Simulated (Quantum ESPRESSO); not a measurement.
Rb2NaBiBr6 (Fm-3m) under strain

```yaml
crystal:
  lattice:
    - [0.00000, 5.77855, 5.77855]
    - [5.77855, 0.00000, 5.77855]
    - [5.77855, 5.77855, 0.00000]
  atoms:
    - { symbol: Rb, position: [0.75000, 0.75000, 0.75000] }
    - { symbol: Rb, position: [0.25000, 0.25000, 0.25000] }
    - { symbol: Na, position: [0.50000, 0.50000, 0.50000] }
    - { symbol: Bi, position: [0.00000, 0.00000, 0.00000] }
    - { symbol: Br, position: [0.75221, 0.24779, 0.24779] }
    - { symbol: Br, position: [0.24779, 0.75221, 0.75221] }
    - { symbol: Br, position: [0.24779, 0.75221, 0.24779] }
    - { symbol: Br, position: [0.75221, 0.24779, 0.75221] }
    - { symbol: Br, position: [0.24779, 0.24779, 0.75221] }
    - { symbol: Br, position: [0.75221, 0.75221, 0.24779] }
```
The cell was made here from a computed Materials Project entry: atoms relaxed in the unchanged cell (PBE without dispersion, pw.x of a modified build of Quantum ESPRESSO, symmetry kept). The parent is Rb2NaBiBr6 in Fm-3m; whether this form has been observed was not checked. Stability against distortions was not tested.

The last row's change in full: strained by +2 % along the cube axis and by -1 % across it, atoms relaxed (PBE, pw.x of Quantum ESPRESSO); the other rows go along the same path.

Method: field gradients by PBE PAW (JTH datasets; density from pw.x of Quantum ESPRESSO, gradients reconstructed from it by a script), 30 Ha, k-mesh 4×4×4 through Γ. Values are those of the named site's first atom. Cores are frozen. Against all-electron runs on small test molecules, this scheme's |Vzz| missed by −5 % on Br. Rb, Na, Bi had no test against all-electron runs. Spin–orbit coupling is left out, a limit on Bi.

Unchanged cell: Vzz Rb (a.u.) = 0.000, Vzz Na (a.u.) = 0.000, Vzz Bi (a.u.) = 0.000, Vzz Br2 (a.u.) = 2.245.

**Question.** How do these values move along the path (axial strain (%): -2, +2)?

**Answer.** 
```json
[
 {"axial strain (%)": "-2", "Vzz Rb (a.u.)": "-0.002", "Vzz Na (a.u.)": "-0.038", "Vzz Bi (a.u.)": "-0.183", "Vzz Br2 (a.u.)": "2.233"},
 {"axial strain (%)": "0", "Vzz Rb (a.u.)": "0.000", "Vzz Na (a.u.)": "0.000", "Vzz Bi (a.u.)": "0.000", "Vzz Br2 (a.u.)": "2.245"},
 {"axial strain (%)": "+2", "Vzz Rb (a.u.)": "0.005", "Vzz Na (a.u.)": "0.035", "Vzz Bi (a.u.)": "0.172", "Vzz Br2 (a.u.)": "2.235"}
]
```

As single numbers, gradients under 0.02 a.u. lie near what cutoff and mesh leave (some 0.003 a.u. in our sweeps); these rows share cutoff and mesh counts, so their differences are steadier.
